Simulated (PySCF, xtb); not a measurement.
ReO3Cl, SMILES [O]=[Re](=[O])(=[O])[Cl], multiplicity 1.

GFN2-xTB in xtb 6.7.1 at its own geometry gives an orbital gap of 3.52 eV and a dipole moment of 3.76 D.

Geometry optimised at B3LYP-D3(BJ)/def2-SVP. The spin state was assumed, not searched. The isomer is the one that the SMILES or the coordinates give; other isomers of the formula were not compared. The def2 effective core potentials stand for the cores of Re; spin–orbit coupling is left out.

Problem. What does CAM-B3LYP/def2-TZVP (PySCF) give? (Estimate from the structure and the level; the computed values follow.)

Solution. gap 9.07 eV (levels -11.58 and -2.52 eV), dipole 1.74 D.
